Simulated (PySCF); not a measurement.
Gas-phase reaction: SbH₃ + 5 HF ⇌ SbF₅ + 4 H₂

Method: PySCF energies plus ideal-gas RRHO corrections (1 bar). † marks an energy on the PBE0/def2-TZVP geometry and frequencies; other levels use their own. MP2 and CCSD(T) freeze the core. All species are closed-shell singlets. B3LYP is the form with VWN-RPA correlation. Sb: scalar-relativistic def2 core potential, no spin-orbit coupling. MP2 isn't extrapolated to the basis-set limit. CCSD(T) isn't extrapolated to the basis-set limit.

```tsv
level	ΔH°(298 K), kJ
B3LYP/def2-TZVP†	-45
CCSD(T)/def2-SVP†	41
CCSD(T)/def2-TZVPP†	[?]
HF/def2-TZVP†	[?]
MP2/def2-SVP†	2
PBE/def2-SVP	-57
PBE/def2-TZVP†	-62
PBE0/def2-SVP†	[?]
PBE0/def2-TZVP	-24
r2SCAN/def2-TZVP†	-109
ωB97M-V/def2-TZVP†	[?]
```

### Question
Fill in the missing entries.

### Answer

- CCSD(T)/def2-TZVPP†, ΔH°(298 K), kJ: 4
- HF/def2-TZVP†, ΔH°(298 K), kJ: -2
- PBE0/def2-SVP†, ΔH°(298 K), kJ: 43
- ωB97M-V/def2-TZVP†, ΔH°(298 K), kJ: -62
